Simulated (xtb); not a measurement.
C₄H₄OSi, SMILES C#C[SiH](O)C#C. All values are semi-empirical tight-binding results from xtb (GFN2-xTB unless named), good for trends rather than for accurate numbers. The structure is a stationary point at GFN2-xTB. The structure was generated by enumeration, and PubChem lists no compound with its InChIKey, so it may never have been made. The values are those of a single conformer.

Optimised geometry:

```xyz
10

Si    -0.3802     0.1791     0.5184
O     -1.1670     1.5378     0.0859
C     -0.7561    -1.2227    -0.6409
C     -1.0068    -2.1303    -1.3875
C      1.4620     0.3986     0.4274
C      2.6536     0.5457     0.3777
H     -0.8668    -0.0452     1.8723
H     -1.0630     1.9416    -0.7706
H     -1.2245    -2.9262    -2.0407
H      3.6974     0.6728     0.3331
```

- point group as xtb finds it = Cs
- orbital gap = 5.34 eV
- dipole moment = 1.24 D
- zero-point energy = 37.0 kcal/mol
- G − E(el) at 298.15 K (modified RRHO) = 16.6 kcal/mol
- static polarisability (D4 model) = 73.0 bohr³
- solvation energy, GFN2-xTB/ALPB(water) = -4.6 kcal/mol
- solvation energy, GFN2-xTB/ALPB(ether) = -8.4 kcal/mol

Computed atomic charges and the Wiberg bond orders between heavy atoms:
charges (e) Si1 0.54, O2 -0.48, C3 -0.13, C4 -0.08, C5 -0.13, C6 -0.08, H7 -0.07, H8 0.29, H9 0.07, H10 0.07. Bond orders Si1–O2 1.16, Si1–C3 0.89, C3–C4 2.93, Si1–C5 0.89, C5–C6 2.93.
